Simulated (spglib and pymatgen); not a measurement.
Space group R-3m, hexagonal axes (No. 166); a = b = 6.2780 Å, c = 30.5291 Å, α = β = 90.00°, γ = 120.00°

```csv
atom,site,symmetry,x,y,z
Cs,6c,3m,0.0000,0.0000,0.2835
Cs,6c,3m,0.0000,0.0000,0.1278
Na,6c,3m,0.0000,0.0000,0.4044
Co,3a,-3m,0.0000,0.0000,0.0000
Co,3b,-3m,0.0000,0.0000,0.5000
F,18h,.m,0.1433,0.2866,0.0352
F,18h,.m,0.0554,0.5277,0.1298
```

### Question
Decompose the zone-centre vibrations into irreducible representations and say which are IR or Raman active.

### Answer
Point group -3m, 20 atoms in the primitive cell, 60 modes. Γ = 7A1g + 2A2g + 9Eg + 2A1u + 9A2u + 11Eu. Acoustic: A2u + Eu. IR active: 8A2u + 10Eu. Raman active: 7A1g + 9Eg. Silent: 2A2g + 2A1u. (Labels as in phonopy's character tables, standard setting.)

The structure is the DFT-relaxed one (GGA, GGA+U or r2SCAN) of Materials Project entry mp-558211. (spglib and pymatgen; tolerance 0.01 Å.)
